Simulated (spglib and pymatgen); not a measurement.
This cell was written in a non-standard basis with a shifted origin.

```
CELL_PARAMETERS angstrom
      0.00000    10.75643     9.47018
      0.00000    10.75643     0.00000
     -9.31281   -10.75643    -9.47018
ATOMIC_POSITIONS crystal
  K  0.00572 0.54423 0.87650
  K  0.56666 0.11449 0.30217
  K  0.14066 0.62943 0.80217
  K  0.44742 0.70343 0.68293
  K  0.58236 0.19969 0.60860
  K  0.14066 0.04049 0.80217
  K  0.02142 0.04049 0.18293
  K  0.02142 0.62943 0.18293
  K  0.44742 0.11449 0.68293
  K  0.56666 0.70343 0.30217
  K  0.85026 0.19969 0.37650
  K  0.73782 0.54423 0.10860
  S  0.01253 0.39552 0.40909
  S  0.19651 0.20989 0.73295
  S  0.57555 0.99942 0.07601
  S  0.21571 0.20989 0.25215
  S  0.85416 0.87332 0.55403
  S  0.01253 0.74450 0.40909
  S  0.23120 0.87332 0.43107
  S  0.39157 0.53403 0.75215
  S  0.90863 0.34840 0.90909
  S  0.67945 0.74450 0.57601
  S  0.37237 0.53403 0.23295
  S  0.35688 0.87060 0.05403
  S  0.67945 0.39552 0.57601
  S  0.57555 0.34840 0.07601
  S  0.73392 0.87060 0.93107
  S  0.90863 0.99942 0.90909
  Ta 0.06891 0.63427 0.52973
  Ta 0.49455 0.63427 0.45537
  Ta 0.09353 0.10965 0.02973
  Ta 0.51917 0.10965 0.95537
```

Question: What is the symmetry of this crystal? Give space group, standard cell and sites.

Answer: Orthorhombic, point group mmm, Pearson symbol oP32; the primitive cell holds 32 atoms. Sites, in one of the equivalent choices of origin:

Space group Pnma (No. 62); a = 9.313 Å, b = 10.756 Å, c = 9.470 Å, α = β = γ = 90.00°

```
atom  site  symmetry       x       y       z
----  ----  --------  ------  ------  ------
K       8d         1  0.0596  0.5445  0.2130
K       4c       .m.  0.1340  0.2500  0.4223
Ta      4c       .m.  0.2128  0.2500  0.9877
S       8d         1  0.3335  0.0755  0.0520
S       4c       .m.  0.1885  0.2500  0.7486
S       4c       .m.  0.4904  0.2500  0.4121
```

Structure: Materials Project mp-18148, relaxed with DFT. Analysis: spglib and pymatgen, 0.01 Å.
